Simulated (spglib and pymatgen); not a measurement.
Sr2CoMoO6 in I4/m

Space group I4/m (No. 87); a = b = 5.5605 Å, c = 7.8746 Å, α = β = γ = 90.00°

```json
[
 {"atom": "Sr", "site": "4d", "symmetry": "-4..", "x": "0.0000", "y": "0.5000", "z": "0.2500"},
 {"atom": "Co", "site": "2a", "symmetry": "4/m..", "x": "0.0000", "y": "0.0000", "z": "0.0000"},
 {"atom": "Mo", "site": "2b", "symmetry": "4/m..", "x": "0.0000", "y": "0.0000", "z": "0.5000"},
 {"atom": "O", "site": "4e", "symmetry": "4..", "x": "0.0000", "y": "0.0000", "z": "0.2522"},
 {"atom": "O", "site": "8h", "symmetry": "m..", "x": "0.2870", "y": "0.2159", "z": "0.0000"}
]
```

In the conventional cell, repeated periodically, the O atom at (0.2870, 0.2159, 0.0000) of the first cell is removed; no atom relaxes.

Which space group has the crystal after this change?

Monoclinic, point group m (order 2, from 8), Pearson symbol mP19. (No energy is implied.) Sites in one of the equivalent settings:

Space group Pm (No. 6); a = 5.560 Å, b = 7.875 Å, c = 5.560 Å, α = 90.00°, β = 90.00°, γ = 90.00°

| atom | site | symmetry | x | y | z |
|---|---|---|---|---|---|
| Sr | 2c | 1 | 0.0000 | 0.2500 | 0.5000 |
| Sr | 2c | 1 | 0.5000 | 0.2500 | 0.0000 |
| Co | 1a | m | 0.0000 | 0.0000 | 0.0000 |
| Mo | 1a | m | 0.5000 | 0.0000 | 0.5000 |
| O | 2c | 1 | 0.5000 | 0.2477 | 0.5000 |
| O | 2c | 1 | 0.0000 | 0.2522 | 0.0000 |
| O | 1a | m | 0.7841 | 0.0000 | 0.2870 |
| O | 1a | m | 0.2159 | 0.0000 | 0.7130 |
| O | 1a | m | 0.7130 | 0.0000 | 0.7841 |
| Co | 1b | m | 0.5000 | 0.5000 | 0.5000 |
| Mo | 1b | m | 0.0000 | 0.5000 | 0.0000 |
| O | 1b | m | 0.2841 | 0.5000 | 0.7870 |
| O | 1b | m | 0.7159 | 0.5000 | 0.2130 |
| O | 1b | m | 0.2130 | 0.5000 | 0.2841 |
| O | 1b | m | 0.7870 | 0.5000 | 0.7159 |

Structure: Materials Project mp-18805, relaxed with DFT. (spglib and pymatgen; tolerance 0.01 Å.)
